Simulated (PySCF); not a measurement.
Computed with PySCF 2.14.0 with PBE-D3(BJ)/def2-TZVP // B3LYP-D3(BJ)/def2-TZVP. Isolated molecules, 0 K electronic values unless said otherwise. One relaxed conformer stands for a flexible species; it need not be the lowest. Delta-SCF ions had no search for a lower state. Excitations are Tamm–Dancoff values on a coarser integration grid. The basis has no diffuse functions, so Rydberg states are missing or too high.

Reference species (SMILES): `C(N)BB` (neutral, multiplicity 1).

```
Quantity                                   Value
--------------------------------------  --------
HOMO                                    -5.21 eV
T1 excitation (TDA)                      2.43 eV
vertical ionisation energy (Delta-SCF)   8.62 eV
HOMO–LUMO gap                            2.56 eV
```

After one change: the HOMO decreases by 1.15 eV; the T1 excitation (TDA) rises by 0.92 eV; the vertical ionisation energy (Delta-SCF) goes up by 1.02 eV; the HOMO–LUMO gap goes up by 1.29 eV.

Q: What was changed between the two runs? The new species is one of these.
A) `CBBN` (C–B–B–N torsion 93°)
B) `BB(C)N`
C) `BCNB`
D) `BCBN`

A: B, `BB(C)N`
